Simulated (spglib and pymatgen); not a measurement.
**DyCuPb: a form to analyse**

```yaml
crystal:
  lattice:
    - [4.56804, 0.00000, 0.00000]
    - [-2.28402, 3.95604, 0.00000]
    - [0.00000, 0.00000, 7.37204]
  atoms:
    - { symbol: Dy, position: [0.00000, 0.00000, 0.49449] }
    - { symbol: Dy, position: [0.00000, 0.00000, 0.99449] }
    - { symbol: Cu, position: [0.66667, 0.33333, 0.32453] }
    - { symbol: Cu, position: [0.33333, 0.66667, 0.82453] }
    - { symbol: Pb, position: [0.33333, 0.66667, 0.22408] }
    - { symbol: Pb, position: [0.66667, 0.33333, 0.72408] }
```

Problem. Give the reciprocal lattice vectors (with 2π) and the volume of the Brillouin zone.

Solution. rows in 1/Å:
```
1.3755  0.7941  0.0000
0.0000  1.5883  0.0000
0.0000  0.0000  0.8523
```

Zone volume 1.862 Å⁻³.

Problem. Reduce the Γ-centred 8×8×5 Monkhorst–Pack mesh by symmetry and time reversal: how many points are left?

Solution. 30 of 320.

Problem. Which high-symmetry points and path would a band plot use?

Solution. This is not unique; one that fits is the path of Hinuma et al. (seekpath, lattice type hP2): Γ–M, M–K, K–Γ, Γ–A, A–L, L–H, H–A, L–M, H–K.

| point | k1 | k2 | k3 |
|---|---|---|---|
| Γ | 0.0000 | 0.0000 | 0.0000 |
| M | 0.5000 | 0.0000 | 0.0000 |
| K | 0.3333 | 0.3333 | 0.0000 |
| A | 0.0000 | 0.0000 | 0.5000 |
| L | 0.5000 | 0.0000 | 0.5000 |
| H | 0.3333 | 0.3333 | 0.5000 |

The structure is the DFT-relaxed one (GGA, GGA+U or r2SCAN) of Materials Project entry mp-22085. Analysis: spglib and pymatgen, 0.01 Å.
